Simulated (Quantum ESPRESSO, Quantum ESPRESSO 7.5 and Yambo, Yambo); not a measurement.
# Beyond one shot: PbSO (1T monolayer (Janus))

Wanted: G0W0 and self-consistent gaps of PbSO (1T monolayer (Janus)).

Program: Quantum ESPRESSO 7.5 and Yambo 5.3.0. Level of theory: PBE and many-body steps on it, plane waves. Results are calculated unless marked as measured.

Report form: the programs' logs are mostly left out.

## Step 1: The starting structure

The cell holds 3 atoms: 1 Pb, 1 O and 1 S. Cell: a = 3.646 Å, b = 3.646 Å, c = 15.000 Å, α = 90.0°, β = 90.0°, γ = 120.0°. Vacuum lies along c.

The structure was relaxed with PBE. The runs that relaxed it are not among those shown. Spin-orbit coupling is left out unless a step names it.

## Step 2: Empty states on the mesh, 6×6×1 mesh, 48 bands

This step: Quantum ESPRESSO 7.5; DFT, PBE, plane waves, norm-conserving pseudopotentials.

The sums over transitions need many empty states on a uniform mesh; this step solves for them.

File pw.in:

```
&control
  calculation = 'nscf'
  prefix = 'x'
  outdir = 'o'
  pseudo_dir = 'pseudo'
/
&system
  ibrav = 0
  nat = 3
  ntyp = 3
  ecutwfc = 72.0
  nbnd = 48
  force_symmorphic = .true.
/
&electrons
  conv_thr = 1e-9
  electron_maxstep = 80
  diago_full_acc = .true.
  diago_thr_init = 5e-6
/
ATOMIC_SPECIES
  Pb 207.2 Pb.upf
  O 15.999 O.upf
  S 32.06 S.upf
CELL_PARAMETERS angstrom
  3.6464705830 0.0000000003 0.0000000000
  -1.8232352917 3.1579361589 0.0000000000
  0.0000000000 0.0000000000 15.0000000000
ATOMIC_POSITIONS crystal
  Pb 0.0000000000 0.0000000000 0.5138416740
  O 0.3333333333 0.6666666667 0.5790338042
  S 0.6666666667 0.3333333333 0.4071245217
K_POINTS automatic
  6 6 1 0 0 0
```

Command:

```sh
$ OMP_NUM_THREADS=1 mpirun -n 4 pw.x -nk 4 -in pw.in > pw.out
```

The job ended after 11 s (4 MPI ranks of Arm Neoverse V1, shared host; peak memory 0.53 GiB; 46 s of CPU time).

Numbers from this step:

```yaml
gap: 0.2126 eV
k_of_the_valence_top: 0, 0, 0
k_of_the_conduction_bottom: 0, 0, 0
least_direct_gap: 0.2126 eV
k_points_computed: 7
lowest_point_of_the_top_converged_band_above_the_valence_top: 21.27 eV
```

On this mesh the gap is 0.213 eV.

The density comes from a self-consistent run that is not shown.

## Step 3: Conversion and set-up

This step: Yambo 5.3.0; conversion and set-up on PBE, plane waves, norm-conserving pseudopotentials.

The states are converted to the many-body program's format and the q mesh is built.

Command:

```sh
$ (cd o/x.save; p2y > p2y.log; mv SAVE ../..); yambo > setup.log
```

## Step 4: G0W0

G0W0 replaces the xc potential by the self-energy, built once from these orbitals. Only a window of levels is corrected, while the sums run over the empty bands that the input names.

This step: G0W0 on PBE, plane waves, norm-conserving pseudopotentials.

File gw1.in:

```
HF_and_locXC
gw0
dyson
ppa
em1d
rim_cut
rim_w
RandQpts= 3000000
RandGvec= 100 RL
CUTGeo= "slab z"
RandGvecW= 9 RL
EXXRLvcs= 72 Ry
VXCRLvcs= 288 Ry
Chimod= "HARTREE"
% BndsRnXp
 1 | 48 |
%
NGsBlkXp= 5.5 Ry
% LongDrXp
 1 | 1 | 0 |
%
% GbndRnge
 1 | 48 |
%
DysSolver= "n"
ExtendOut
PPAPntXp= 27.21138 eV
% QPkrange
 1 | 7 | 7 | 18 |
%
```

Command:

```sh
$ OMP_NUM_THREADS=1 mpirun -n 4 yambo -F gw1.in -J gw1 -C gw1 > gw1.log
```

Numbers from this step:

```
G0W0 gap on the mesh                         : 0.6527 eV
starting gap on the mesh                     : 0.2126 eV
k of the valence top                         : 0, 0, 0
k of the conduction bottom                   : 0, 0, 0
least direct G0W0 gap on the computed points : 0.6527 eV
Z at the valence top                         : 0.6265
Z at the conduction bottom                   : 0.6314
```

The gap on the mesh goes from 0.21 eV to 0.65 eV, a correction of +0.44 eV.

## Step 5: evGW0, cycle 1

This step: evGW0 on PBE, plane waves, norm-conserving pseudopotentials.

gw2.in, as its differences from gw1.in of step 4:

```diff
@@ -30 +30,2 @@
 %
+GfnQPdb= "E < ./gw1/ndb.QP"
```

Command:

```sh
$ OMP_NUM_THREADS=1 mpirun -n 4 yambo -F gw2.in -J gw2,gw1_W -C gw2 > gw2.log
```

Numbers from this step:

```
quasiparticle gap on the mesh                         : 0.8102 eV
gap of the density functional on the mesh             : 0.2126 eV
k of the valence top                                  : 0, 0, 0
k of the conduction bottom                            : 0, 0, 0
least direct quasiparticle gap on the computed points : 0.8102 eV
Z at the valence top                                  : 0.6276
Z at the conduction bottom                            : 0.6827
```

Against G0W0 in Yambo (6×6×1 mesh, 48 bands, screening to 74.8 eV, Godby-Needs plasmon pole), the gap moves by +0.157 eV.

The program's own table gives 0.949 eV, which is too large where the input levels are shifted: this version takes Σc at the unshifted level E₀, yet steps from the shifted one. The value above is the Newton step from E₀, E₀ + Z(Σc + Σx − Vxc), rebuilt from the printed columns.

## Step 6: evGW0, cycle 2

The corrected levels of the last cycle go back in.

gw3.in, as its differences from gw2.in of step 5:

```diff
@@ -30,2 +30,2 @@
 %
-GfnQPdb= "E < ./gw1/ndb.QP"
+GfnQPdb= "E < ./gw2_fix/ndb.QP"
```

Command:

```sh
$ OMP_NUM_THREADS=1 mpirun -n 4 yambo -F gw3.in -J gw3,gw1_W -C gw3 > gw3.log
```

This step gave:

* quasiparticle gap on the mesh: 0.8587 eV
* gap of the density functional on the mesh: 0.2126 eV
* k of the valence top: 0, 0, 0
* k of the conduction bottom: 0, 0, 0
* least direct quasiparticle gap on the computed points: 0.8587 eV

Against the cycle before, the gap moves by +0.048 eV.

The program's own table gives 1.039 eV, which is too large where the input levels are shifted: this version takes Σc at the unshifted level E₀, yet steps from the shifted one. The value above is the Newton step from E₀, E₀ + Z(Σc + Σx − Vxc), rebuilt from the printed columns.

## Step 7: evGW0, cycle 3

gw4.in, as its differences from gw3.in of step 6:

```diff
@@ -30,2 +30,2 @@
 %
-GfnQPdb= "E < ./gw2_fix/ndb.QP"
+GfnQPdb= "E < ./gw3_fix/ndb.QP"
```

Command:

```sh
$ OMP_NUM_THREADS=1 mpirun -n 4 yambo -F gw4.in -J gw4,gw1_W -C gw4 > gw4.log
```

This step gave:

* quasiparticle gap on the mesh: 0.8728 eV
* gap of the density functional on the mesh: 0.2126 eV
* k of the valence top: 0, 0, 0
* k of the conduction bottom: 0, 0, 0
* least direct quasiparticle gap on the computed points: 0.8728 eV

Against the cycle before, the gap moves by +0.014 eV.

The program's own table gives 1.065 eV, which is too large where the input levels are shifted: this version takes Σc at the unshifted level E₀, yet steps from the shifted one. The value above is the Newton step from E₀, E₀ + Z(Σc + Σx − Vxc), rebuilt from the printed columns.

## Step 8: evGW0, cycle 4

gw5.in, as its differences from gw4.in of step 7:

```diff
@@ -30,2 +30,2 @@
 %
-GfnQPdb= "E < ./gw3_fix/ndb.QP"
+GfnQPdb= "E < ./gw4_fix/ndb.QP"
```

Command:

```sh
$ OMP_NUM_THREADS=1 mpirun -n 4 yambo -F gw5.in -J gw5,gw1_W -C gw5 > gw5.log
```

Numbers from this step:

| Item | Value |
| --- | --- |
| quasiparticle gap on the mesh | 0.8767 eV |
| gap of the density functional on the mesh | 0.2126 eV |
| k of the valence top | 0, 0, 0 |
| k of the conduction bottom | 0, 0, 0 |
| least direct quasiparticle gap on the computed points | 0.8767 eV |

Against the cycle before, the gap moves by +0.004 eV.

The program's own table gives 1.073 eV, which is too large where the input levels are shifted: this version takes Σc at the unshifted level E₀, yet steps from the shifted one. The value above is the Newton step from E₀, E₀ + Z(Σc + Σx − Vxc), rebuilt from the printed columns.

## Step 9: evGW, cycle 1

This step: evGW on PBE, plane waves, norm-conserving pseudopotentials.

gw6.in, as its differences from gw5.in of step 8:

```diff
@@ -30,2 +30,3 @@
 %
-GfnQPdb= "E < ./gw4_fix/ndb.QP"
+GfnQPdb= "E < ./gw1/ndb.QP"
+XfnQPdb= "E < ./gw1/ndb.QP"
```

Command:

```sh
$ OMP_NUM_THREADS=1 mpirun -n 4 yambo -F gw6.in -J gw6 -C gw6 > gw6.log
```

Numbers from this step:

| Item | Value |
| --- | --- |
| quasiparticle gap on the mesh | 1.023 eV |
| gap of the density functional on the mesh | 0.2126 eV |
| k of the valence top | 0, 0, 0 |
| k of the conduction bottom | 0, 0, 0 |
| least direct quasiparticle gap on the computed points | 1.023 eV |

Against G0W0 in Yambo (6×6×1 mesh, 48 bands, screening to 74.8 eV, Godby-Needs plasmon pole), the gap moves by +0.370 eV.

The program's own table gives 1.138 eV, which is too large where the input levels are shifted: this version takes Σc at the unshifted level E₀, yet steps from the shifted one. The value above is the Newton step from E₀, E₀ + Z(Σc + Σx − Vxc), rebuilt from the printed columns.

## Step 10: evGW, cycle 2

gw7.in, as its differences from gw6.in of step 9:

```diff
@@ -30,3 +30,3 @@
 %
-GfnQPdb= "E < ./gw1/ndb.QP"
-XfnQPdb= "E < ./gw1/ndb.QP"
+GfnQPdb= "E < ./gw6_fix/ndb.QP"
+XfnQPdb= "E < ./gw6_fix/ndb.QP"
```

Command:

```sh
$ OMP_NUM_THREADS=1 mpirun -n 4 yambo -F gw7.in -J gw7 -C gw7 > gw7.log
```

Numbers from this step:

```
quasiparticle gap on the mesh                         : 1.203 eV
gap of the density functional on the mesh             : 0.2126 eV
k of the valence top                                  : 0, 0, 0
k of the conduction bottom                            : 0, 0, 0
least direct quasiparticle gap on the computed points : 1.203 eV
```

Against the cycle before, the gap moves by +0.181 eV.

The program's own table gives 1.387 eV, which is too large where the input levels are shifted: this version takes Σc at the unshifted level E₀, yet steps from the shifted one. The value above is the Newton step from E₀, E₀ + Z(Σc + Σx − Vxc), rebuilt from the printed columns.

## Step 11: evGW, cycle 3

gw8.in, as its differences from gw7.in of step 10:

```diff
@@ -30,3 +30,3 @@
 %
-GfnQPdb= "E < ./gw6_fix/ndb.QP"
-XfnQPdb= "E < ./gw6_fix/ndb.QP"
+GfnQPdb= "E < ./gw7_fix/ndb.QP"
+XfnQPdb= "E < ./gw7_fix/ndb.QP"
```

Command:

```sh
$ OMP_NUM_THREADS=1 mpirun -n 4 yambo -F gw8.in -J gw8 -C gw8 > gw8.log
```

Numbers from this step:

* quasiparticle gap on the mesh: 1.276 eV
* gap of the density functional on the mesh: 0.2126 eV
* k of the valence top: 0, 0, 0
* k of the conduction bottom: 0, 0, 0
* least direct quasiparticle gap on the computed points: 1.276 eV

Against the cycle before, the gap moves by +0.073 eV.

The program's own table gives 1.488 eV, which is too large where the input levels are shifted: this version takes Σc at the unshifted level E₀, yet steps from the shifted one. The value above is the Newton step from E₀, E₀ + Z(Σc + Σx − Vxc), rebuilt from the printed columns.

## Step 12: evGW, cycle 4

gw9.in, as its differences from gw8.in of step 11:

```diff
@@ -30,3 +30,3 @@
 %
-GfnQPdb= "E < ./gw7_fix/ndb.QP"
-XfnQPdb= "E < ./gw7_fix/ndb.QP"
+GfnQPdb= "E < ./gw8_fix/ndb.QP"
+XfnQPdb= "E < ./gw8_fix/ndb.QP"
```

Command:

```sh
$ OMP_NUM_THREADS=1 mpirun -n 4 yambo -F gw9.in -J gw9 -C gw9 > gw9.log
```

This step gave:

- quasiparticle gap on the mesh: 1.305 eV
- gap of the density functional on the mesh: 0.2126 eV
- k of the valence top: 0, 0, 0
- k of the conduction bottom: 0, 0, 0
- least direct quasiparticle gap on the computed points: 1.305 eV

Against the cycle before, the gap moves by +0.028 eV.

The program's own table gives 1.527 eV, which is too large where the input levels are shifted: this version takes Σc at the unshifted level E₀, yet steps from the shifted one. The value above is the Newton step from E₀, E₀ + Z(Σc + Σx − Vxc), rebuilt from the printed columns.

## Step 13: evGW, cycle 5

gw10.in, as its differences from gw9.in of step 12:

```diff
@@ -30,3 +30,3 @@
 %
-GfnQPdb= "E < ./gw8_fix/ndb.QP"
-XfnQPdb= "E < ./gw8_fix/ndb.QP"
+GfnQPdb= "E < ./gw9_fix/ndb.QP"
+XfnQPdb= "E < ./gw9_fix/ndb.QP"
```

Command:

```sh
$ OMP_NUM_THREADS=1 mpirun -n 4 yambo -F gw10.in -J gw10 -C gw10 > gw10.log
```

Numbers from this step:

| Property | Result |
| --- | --- |
| quasiparticle gap on the mesh | 1.316 eV |
| gap of the density functional on the mesh | 0.2126 eV |
| k of the valence top | 0, 0, 0 |
| k of the conduction bottom | 0, 0, 0 |
| least direct quasiparticle gap on the computed points | 1.316 eV |

Against the cycle before, the gap moves by +0.011 eV.

The program's own table gives 1.543 eV, which is too large where the input levels are shifted: this version takes Σc at the unshifted level E₀, yet steps from the shifted one. The value above is the Newton step from E₀, E₀ + Z(Σc + Σx − Vxc), rebuilt from the printed columns.

## Step 14: Side by side

| run | mesh | bands | screening cutoff (eV) | DFT gap (eV) | gap on the mesh (eV) | direct (eV) |
| --- | --- | --- | --- | --- | --- | --- |
| G0W0 | 6×6×1 | 48 | 74.8 | 0.213 | 0.653 | 0.653 |
| evGW0, cycle 1 | 6×6×1 | 48 | 74.8 | 0.213 | 0.810 | 0.810 |
| evGW0, cycle 2 | 6×6×1 | 48 | 74.8 | 0.213 | 0.859 | 0.859 |
| evGW0, cycle 3 | 6×6×1 | 48 | 74.8 | 0.213 | 0.873 | 0.873 |
| evGW0, cycle 4 | 6×6×1 | 48 | 74.8 | 0.213 | 0.877 | 0.877 |
| evGW, cycle 1 | 6×6×1 | 48 | 74.8 | 0.213 | 1.023 | 1.023 |
| evGW, cycle 2 | 6×6×1 | 48 | 74.8 | 0.213 | 1.203 | 1.203 |
| evGW, cycle 3 | 6×6×1 | 48 | 74.8 | 0.213 | 1.276 | 1.276 |
| evGW, cycle 4 | 6×6×1 | 48 | 74.8 | 0.213 | 1.305 | 1.305 |
| evGW, cycle 5 | 6×6×1 | 48 | 74.8 | 0.213 | 1.316 | 1.316 |

## Step 15: Results

```json
{
  "G0W0": "0.653 eV",
  "evGW0, cycle 1": "0.810 eV",
  "evGW0, cycle 2": "0.859 eV",
  "evGW0, cycle 3": "0.873 eV",
  "evGW0, cycle 4": "0.877 eV",
  "evGW, cycle 1": "1.023 eV",
  "evGW, cycle 2": "1.203 eV",
  "evGW, cycle 3": "1.276 eV",
  "evGW, cycle 4": "1.305 eV",
  "evGW, cycle 5": "1.316 eV",
  "known limits": "not at the basis limit; model gap, bands may invert with spin-orbit coupling; exchange with frozen shells missing; no spin-orbit coupling"
}
```

In words: evGW0 ends at 0.88 eV, +0.22 eV from G0W0, after 4 cycles; the last moved the gap by 0.004 eV. evGW ends at 1.32 eV, +0.66 eV from G0W0, after 5 cycles; the last moved the gap by 0.011 eV. Bands and cutoff are finite, so the gap is not at the basis limit. The miss can reach some tenths of an eV and take either sign; the mesh is an error of its own. Where an edge is built on 6p states of lead, bismuth or thallium, scalar-relativistic gaps usually stand too wide, by a few tenths to over one eV. With atoms this heavy and so narrow a gap, spin-orbit coupling can invert the bands. These scalar-relativistic gaps are then model values, not to be set against experiment, and a spin-orbit change taken from DFT can't simply be added. The norm-conserving file of at least one element keeps a d shell over frozen s and p shells of the same row. Exchange with those shells is missing from the self-energy, an error of 0.3 to 0.9 eV in cases checked, whose sign depends on which edge lies on those atoms.

[Paths, hosts, dates, memory and timing lines, banners, echoed tables and standing remarks are left out of the program output.]

[Logs are printed without paths, hosts, clocks, repeated set-up lines and the standing remarks that a program may print on its own settings, such as how far it seeks lower states.]

[Runs of the session that timed out or met a known fault of the program may be left out.]

[Hosts, paths, dates, database ids (printed as entryN), source tags and the programs' standing remarks are cut or masked in the printed files.]
